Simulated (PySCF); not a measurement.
Gas-phase reaction: 2 GaCl2 + CCl = 2 GaCl + CCl3

Method: PySCF energies plus ideal-gas RRHO corrections (1 bar). † marks an energy on the PBE0/def2-TZVP geometry and frequencies. CCSD(T) freezes the core. Open shells (unrestricted): GaCl2 (multiplicity 2), CCl (multiplicity 2), CCl3 (multiplicity 2); the rest are closed-shell singlets. Spin-orbit splitting is ignored; it lowers the true energy and changes the entropy of CCl. B3LYP is the form with VWN-RPA correlation. Ga: all electrons, no relativistic terms. GaCl2: computed as isolated molecules; such fragments, hydroxides, amides, oligomers or adducts are transient or little studied in the gas. CCSD(T) isn't extrapolated to the basis-set limit.

CCSD(T)/def2-TZVPP† gives ΔH°(298 K) = -161 kJ.

Problem. What do PBE0/def2-SVP†, B3LYP/def2-TZVP†, M06-2X/def2-TZVP† give?

Solution. PBE0/def2-SVP†: -190 kJ; B3LYP/def2-TZVP†: -197 kJ; M06-2X/def2-TZVP†: -152 kJ. For scale, ΔH°(298 K) is -161 kJ at this level, -196 kJ at ωB97M-V/def2-TZVP†, and runs from -261 to -49 kJ over the 20 levels computed.
